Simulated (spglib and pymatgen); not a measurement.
## NbBi2O5F in Pca2₁

Space group Pca2₁ (No. 29); a = 5.475 Å, b = 16.981 Å, c = 5.467 Å, α = β = γ = 90.00°

| atom | site | symmetry | x | y | z |
|---|---|---|---|---|---|
| Nb | 4a | 1 | 0.0115 | 0.2468 | 0.0110 |
| Bi | 4a | 1 | 0.4943 | 0.5755 | 0.4916 |
| Bi | 4a | 1 | 0.0250 | 0.0757 | 0.4907 |
| O | 4a | 1 | 0.0718 | 0.1373 | 0.0393 |
| O | 4a | 1 | 0.7532 | 0.0022 | 0.2529 |
| O | 4a | 1 | 0.2516 | 0.4968 | 0.2525 |
| O | 4a | 1 | 0.7086 | 0.2471 | 0.2373 |
| O | 4a | 1 | 0.2009 | 0.2790 | 0.3267 |
| F | 4a | 1 | 0.4488 | 0.6227 | 0.0221 |

### Question
Expand the sites to the full conventional cell.

### Answer
36 atoms, in fractional coordinates:

```tsv
atom	x	y	z
Nb	0.0115	0.2468	0.0110
Nb	0.4885	0.2468	0.5110
Nb	0.5115	0.7532	0.0110
Nb	0.9885	0.7532	0.5110
Bi	0.0057	0.5755	0.9916
Bi	0.4943	0.5755	0.4916
Bi	0.5057	0.4245	0.9916
Bi	0.9943	0.4245	0.4916
Bi	0.0250	0.0757	0.4907
Bi	0.4750	0.0757	0.9907
Bi	0.5250	0.9243	0.4907
Bi	0.9750	0.9243	0.9907
O	0.0718	0.1373	0.0393
O	0.4282	0.1373	0.5393
O	0.5718	0.8627	0.0393
O	0.9282	0.8627	0.5393
O	0.2468	0.9978	0.7529
O	0.2532	0.9978	0.2529
O	0.7468	0.0022	0.7529
O	0.7532	0.0022	0.2529
O	0.2484	0.4968	0.7525
O	0.2516	0.4968	0.2525
O	0.7484	0.5032	0.7525
O	0.7516	0.5032	0.2525
O	0.2086	0.7529	0.2373
O	0.2914	0.7529	0.7373
O	0.7086	0.2471	0.2373
O	0.7914	0.2471	0.7373
O	0.2009	0.2790	0.3267
O	0.2991	0.2790	0.8267
O	0.7009	0.7210	0.3267
O	0.7991	0.7210	0.8267
F	0.0512	0.6227	0.5221
F	0.4488	0.6227	0.0221
F	0.5512	0.3773	0.5221
F	0.9488	0.3773	0.0221
```

Coordinates from mp-1198057 of the Materials Project (computed, not measured). Analysis: spglib and pymatgen, 0.01 Å.
